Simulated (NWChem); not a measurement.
```csv
,SMILES,formula,geometry optimised at
A,[SiH3]Br,SiH3Br,PBE0/def2-SVP
B,C=[CH][AlH][Cl],C2H4AlCl,PBE0/def2-SVP
C,C=[CH][GaH][Cl],C2H4ClGa,PBE0/def2-SVP
D,[ZrH3][Br],ZrH3Br,PBE0/def2-SVP
```

### Question
Rank by static isotropic polarisability, lowest first, as NWChem gives it at PBE/def2-SVPD; def2 core potentials past Kr. Flexible species stand in one conformer each, which need not be the lowest.

### Answer
A (52.2 bohr³), B (67.3 bohr³), C (69.5 bohr³), D (74.5 bohr³)
